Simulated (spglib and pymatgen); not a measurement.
```yaml
crystal:
  lattice:
    - [5.50466, 0.00000, 0.00000]
    - [-2.75233, 4.76718, 0.00000]
    - [0.00000, 0.00000, 4.82484]
  atoms:
    - { symbol: Li, position: [0.33333, 0.66667, 0.94402] }
    - { symbol: Li, position: [0.66667, 0.33333, 0.05598] }
    - { symbol: H, position: [0.65383, 0.77575, 0.38521] }
    - { symbol: H, position: [0.34617, 0.22425, 0.61479] }
    - { symbol: H, position: [0.22425, 0.87808, 0.38521] }
    - { symbol: H, position: [0.77575, 0.12192, 0.61479] }
    - { symbol: H, position: [0.12192, 0.34617, 0.38521] }
    - { symbol: H, position: [0.87808, 0.65383, 0.61479] }
    - { symbol: Pt, position: [0.00000, 0.00000, 0.00000] }
    - { symbol: O, position: [0.68793, 0.68718, 0.22575] }
    - { symbol: O, position: [0.31207, 0.31282, 0.77425] }
    - { symbol: O, position: [0.31282, 0.00075, 0.22575] }
    - { symbol: O, position: [0.68718, 0.99925, 0.77425] }
    - { symbol: O, position: [0.99925, 0.31207, 0.22575] }
    - { symbol: O, position: [0.00075, 0.68793, 0.77425] }
```

**Question.** Give the reciprocal lattice vectors (with 2π) and the volume of the Brillouin zone.

**Answer.** rows in 1/Å:
```
1.1414  0.6590  0.0000
0.0000  1.3180  0.0000
0.0000  0.0000  1.3023
```

Zone volume 1.959 Å⁻³.

**Question.** Reduce the Γ-centred 7×7×7 Monkhorst–Pack mesh by symmetry and time reversal: how many points are left?

**Answer.** 60 of 343.

Structure: Materials Project mp-1104879, relaxed with DFT. Worked out with spglib and pymatgen to 0.01 Å.
